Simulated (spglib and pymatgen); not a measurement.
```
CELL_PARAMETERS angstrom
      5.48249     0.00000     0.00000
     -2.74125     4.74798     0.00000
      0.00000     0.00000     4.36594
ATOMIC_POSITIONS crystal
  Tc 0.33333 0.66667 0.75000
  Tc 0.66667 0.33333 0.25000
  Ir 0.16646 0.33293 0.25000
  Ir 0.83354 0.66707 0.75000
  Ir 0.83354 0.16646 0.75000
  Ir 0.16646 0.83354 0.25000
  Ir 0.66707 0.83354 0.25000
  Ir 0.33293 0.16646 0.75000
```

Problem. Compute the reciprocal basis b1, b2, b3 (a_i·b_j = 2π δ_ij).

Solution. rows in 1/Å:
```
1.1460  0.6617  0.0000
0.0000  1.3233  0.0000
0.0000  0.0000  1.4391
```

Zone volume 2.183 Å⁻³.

Problem. How many irreducible k-points remain of a Γ-centred 9×9×10 mesh, with time reversal?

Solution. 72 of 810.

Problem. Which high-symmetry points and path would a band plot use?

Solution. Several could match; the one computed here: the path of Hinuma et al. (seekpath, lattice type hP2): Γ–M, M–K, K–Γ, Γ–A, A–L, L–H, H–A, L–M, H–K.

| point | k1 | k2 | k3 |
|---|---|---|---|
| Γ | 0.0000 | 0.0000 | 0.0000 |
| M | 0.5000 | 0.0000 | 0.0000 |
| K | 0.3333 | 0.3333 | 0.0000 |
| A | 0.0000 | 0.0000 | 0.5000 |
| L | 0.5000 | 0.0000 | 0.5000 |
| H | 0.3333 | 0.3333 | 0.5000 |

The structure is the DFT-relaxed one (GGA, GGA+U or r2SCAN) of Materials Project entry mp-867345. Worked out with spglib and pymatgen to 0.01 Å.
